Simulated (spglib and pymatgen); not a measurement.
Ba$_{2}$LaTaO$_{6}$ structure problem

A powder of Ba2LaTaO6 is trigonal.

Simulated powder pattern, Cu Kα, λ = 1.54184 Å (kinematic, ideal powder, no thermal factors, no anomalous dispersion; the 18 strongest lines at most, above 1 %, up to 2θ = 90°):

```json
[
 {"2θ (°)": "17.55", "I/Imax (%)": "4.5"},
 {"2θ (°)": "20.36", "I/Imax (%)": "5.4"},
 {"2θ (°)": "28.80", "I/Imax (%)": "100"},
 {"2θ (°)": "29.11", "I/Imax (%)": "100"},
 {"2θ (°)": "41.41", "I/Imax (%)": "55"},
 {"2θ (°)": "51.02", "I/Imax (%)": "23"},
 {"2θ (°)": "51.22", "I/Imax (%)": "43"},
 {"2θ (°)": "51.80", "I/Imax (%)": "20"},
 {"2θ (°)": "59.65", "I/Imax (%)": "17"},
 {"2θ (°)": "60.35", "I/Imax (%)": "17"},
 {"2θ (°)": "67.73", "I/Imax (%)": "18"},
 {"2θ (°)": "68.22", "I/Imax (%)": "19"},
 {"2θ (°)": "75.21", "I/Imax (%)": "8.1"},
 {"2θ (°)": "82.28", "I/Imax (%)": "12"},
 {"2θ (°)": "82.43", "I/Imax (%)": "12"},
 {"2θ (°)": "82.89", "I/Imax (%)": "11"},
 {"2θ (°)": "83.65", "I/Imax (%)": "11"},
 {"2θ (°)": "90.00", "I/Imax (%)": "5.3"}
]
```

Question: Assign Miller indices and find the cell.

Answer: Centring R, a = b = 6.200 Å, c = 14.950 Å, α = β = 90.00°, γ = 120.00°. Lines: 17.55° (1 0 -1 1), 20.36° (0 1 -1 2), 28.80° (1 1 -2 0), 29.11° (1 0 -1 4), 41.41° (0 2 -2 4), 51.02° (3 0 -3 0), 51.22° (2 1 -3 4)+(3 -1 -2 4), 51.80° (0 1 -1 8), 59.65° (2 2 -4 0), 60.35° (2 0 -2 8), 67.73° (1 3 -4 4)+(4 -3 -1 4), 68.22° (3 -2 -1 8)+(1 2 -3 8), 75.21° (4 0 -4 4), 82.28° (4 1 -5 0)+(1 4 -5 0), 82.43° (5 -2 -3 4)+(3 2 -5 4), 82.89° (4 -1 -3 8)+(3 1 -4 8), 83.65° (2 -1 -1 12)+(1 1 -2 12), 90.00° (0 4 -4 8). The structure behind the pattern has space group R-3, hexagonal axes (No. 148); the lines alone need not fix it.

Coordinates from mp-13056 of the Materials Project (computed, not measured). By spglib and pymatgen, symprec 0.01 Å.
